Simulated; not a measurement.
## How far to go with the k-point mesh: AlN (P3m1, 4 atoms in the cell)

```xyz
4
Lattice="1.5472 -2.6799 0.0000 1.5472 2.6799 0.0000 0.0000 0.0000 4.9551" Properties=species:S:1:pos:R:3 pbc="T T T"
Al     1.5472    -0.8933     2.5276
Al     1.5472     0.8933     0.0000
N      1.5472    -0.8933     4.3704
N      1.5472     0.8933     1.8928
```

Computed with PBE, PAW files (plane waves).

Base settings: basis.ecutwfc = 420 eV; kpoints.mp_grid.grid = 9 9 5; hamiltonian.xc = pbe; hamiltonian.pseudopotentials = {kind: paw} (the program's default PAW files); scf.occupations.method = fermi_dirac; scf.occupations.width = 0.05 eV.

The second cell is the first with its lattice scaled by 0.98.

Only quantities that move along the ladder and can be compared are tabulated.

The count of work is k-points × plane waves × bands × iterations; it is no time. 

The starting cell has typed, rounded lattice constants, without a prior relaxation at this level. Its lattice was rescaled by up to half a per cent. One atom was moved a little off its site on purpose. In the base run, with a pressure of about 8 GPa the cell is away from its equilibrium volume at this level. In the base run, forces exceed 1 eV/Å. The program's pressure includes its estimate of the finite-basis (Pulay) stress.

| kpoints.mp_grid.grid | free energy less the last step's (meV/atom) | energy of the compressed cell less the first (meV/atom) | pressure (GPa) | largest difference of a force vector from the last step's (eV/Å) | gap on the mesh (eV) | count of work / last |
|---|---|---|---|---|---|---|
| 2 2 1 | 244.78 | 56.95 | 7.71 | 0.426 | 4.362 | 0.0024 |
| 2 2 2 | 312.73 | 60.00 | 8.60 | 0.377 | 4.328 | 0.0048 |
| 3 3 2 | 46.84 | 56.13 | 7.64 | 0.078 | 4.377 | 0.0063 |
| 4 4 2 | 7.95 | 55.57 | 7.50 | 0.020 | 4.392 | 0.0084 |
| 4 4 3 | 8.29 | 55.60 | 7.53 | 0.018 | 4.391 | 0.0095 |
| 5 5 3 | 1.97 | 55.61 | 7.54 | 0.004 | 4.394 | 0.013 |
| 6 6 3 | 0.75 | 55.61 | 7.54 | 0.001 | 4.395 | 0.018 |
| 6 6 4 | 0.35 | 55.57 | 7.54 | 0.001 | 4.395 | 0.025 |
| 7 7 4 | 0.07 | 55.61 | 7.55 | 0.000 | 4.396 | 0.029 |
| 8 8 4 | 0.03 | 55.60 | 7.55 | 0.000 | 4.396 | 0.037 |
| 9 9 5 | 0.01 | 55.60 | 7.55 | 0.000 | 4.396 | 0.053 |
| 10 10 5 | 0.00 | 55.62 | 7.55 | 0.000 | 4.396 | 0.061 |
| 11 11 6 | 0.00 | 55.61 | 7.55 | 0.000 | 4.396 | 0.088 |
| 12 12 7 | 0.01 | 55.60 | 7.55 | 0.000 | 4.396 | 0.12 |
| 13 13 7 | 0.00 | 55.61 | 7.55 | 0.000 | 4.396 | 0.13 |
| 14 14 8 | 0.00 | 55.61 | 7.55 | 0.000 | 4.396 | 0.18 |
| 16 16 9 | 0.00 | 55.61 | 7.55 | 0.000 | 4.396 | 0.25 |
| 18 18 10 | 0.00 | 55.61 | 7.55 | 0.000 | 4.396 | 0.35 |
| 19 19 11 | 0.00 | 55.61 | 7.55 | 0.000 | 4.396 | 0.41 |
| 21 21 12 | 0.00 | 55.61 | 7.55 | 0.000 | 4.396 | 0.55 |
| 24 24 13 | 0.00 | 55.61 | 7.55 | 0.000 | 4.396 | 0.75 |
| 26 26 15 | 0.00 | 55.61 | 7.55 | 0.000 | 4.396 | 1.0 |

Coarsest kpoints.mp_grid.grid that holds the pressure within 0.5 GPa of the last step, with all finer ones: 3 3 2, at 0.0063 of the last step's count of work; the step before is off by 1.1 GPa.

Coarsest kpoints.mp_grid.grid that holds the free energy within 1 meV/atom of the last step, with all finer ones: 6 6 3, at 0.018 of the last step's count of work; the step before is off by 2.0 meV/atom.

Coarsest kpoints.mp_grid.grid that holds the energy of the compressed cell less the first within 2 meV/atom of the last step, with all finer ones: 3 3 2, at 0.0063 of the last step's count of work; the step before is off by 4.4 meV/atom.

The energy difference between the two cells stays within 1 meV/atom of the last step's from 3 3 2 on, the total only from 6 6 3 on: much of the error is common to both cells and cancels.

Two neighbours can agree and both be off: 4 4 2 and 4 4 3 differ by 0.33 meV/atom in the free energy, yet lie about 8.3 meV/atom from the last step.

Keys are those of the program.
